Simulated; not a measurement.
C3H8O, charge +1, doublet, geometry from GFN2-xTB (a state made from the parent by changing its charge; the spin is typed, not shown lowest); R2SCAN/cc-pVDZ.

The program was given this input:
Input for the program:
```yaml
crystal:
  periodic: [false, false, false]
  atoms:
    - {symbol: C, position_ang: [-1.11686068, 0.91448982, -0.18267305]}
    - {symbol: C, position_ang: [-0.00600462, -0.10553909, -0.23022074]}
    - {symbol: C, position_ang: [1.42178445, 0.38014405, 0.02525684]}
    - {symbol: O, position_ang: [-0.23004934, -1.29325109, 0.38519967]}
    - {symbol: H, position_ang: [-0.85733112, 1.80854267, -0.74313154]}
    - {symbol: H, position_ang: [-1.30269267, 1.20090080, 0.85824662]}
    - {symbol: H, position_ang: [-2.06150487, 0.52287621, -0.56590955]}
    - {symbol: H, position_ang: [0.10248991, -0.34324818, -1.33571515]}
    - {symbol: H, position_ang: [1.48797609, 0.65481127, 1.08373012]}
    - {symbol: H, position_ang: [2.15372029, -0.41439145, -0.12331973]}
    - {symbol: H, position_ang: [1.67146351, 1.23495232, -0.59517657]}
    - {symbol: H, position_ang: [-1.14724139, -1.45300350, 0.66550005]}
basis:
  gaussian:
    orbitals: cc-pVDZ
hamiltonian:
  xc: r2scan
total_charge: 1
magnetization: {spin_polarized: true, initial_magnetization: 1}
accuracy: high
```

It wrote (shortened):

```
Functional definition: r2SCAN
2364 factors; integrals over basis functions are off by at most 3.6e-9 eV
mean field evaluation 1: about -5263.0563 eV, gradient 5.3e1 eV
mean field evaluation 2: about -5255.5569 eV, gradient 6.7e1 eV
mean field evaluation 4: about -5275.9810 eV, gradient 6.8e0 eV
mean field evaluation 8: about -5276.1810 eV, gradient 5.0e-1 eV
mean field evaluation 16: about -5276.1823 eV, gradient 1.8e-4 eV
mean field -5276.18226245 eV, -193.8961218202 hartree, gradient 7.2e-8 eV, S^2 0.754281; 0 other end points of the search recorded, 0 dependent functions left out
reference -5276.18226435 eV, -193.8961218902 hartree; 17, 16 occupied and 79, 80 virtual orbitals, 2364 factors
Total energy: -5276.18226435 eV, -193.8961218902 hartree
```
